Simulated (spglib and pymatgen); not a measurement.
Film: Ce2SeO2, P-3m1 (No. 164), a = b = 4.0240 Å, c = 7.1053 Å, α = β = 90.00°, γ = 120.00°.

Substrate: Ge, Fd-3m, origin choice 1 (No. 227), a = b = c = 5.6749 Å, α = β = γ = 90.00°; face (001).

### Question
How well do low-index faces of Ce2SeO2 match Ge (001)? Give a small common cell within about 3 % in length and 1 % in angle.

### Answer
One answer among several that fit: lattice matching after Zur and McGill, cells up to 250 Å², about 3 % in length and 1 % in angle, strain as put on the film; geometry alone, chemistry at the interface ignored.

| film face | film meshes | substrate meshes | area (Å²) | side 1 (Å) | side 2 (Å) | angle (°) | strain 1 (%) | strain 2 (%) |
|---|---|---|---|---|---|---|---|---|
| (001) | 8 | 7 | 112.7 | 4.01 | 28.09 | 90.0 | -0.3 | +0.8 |
| (100) | 4 | 7 | 112.7 | 4.01 | 28.09 | 90.0 | -0.3 | -1.2 |
| (110) | none | – | – | – | – | – | – | – |
| (012) | 2 | 5 | 80.5 | 4.01 | 20.06 | 90.0 | -0.3 | +0.8 |

Ge: Structure: Materials Project mp-32, relaxed with DFT.

Coordinates from mp-754640 of the Materials Project (computed, not measured). By spglib and pymatgen, symprec 0.01 Å.
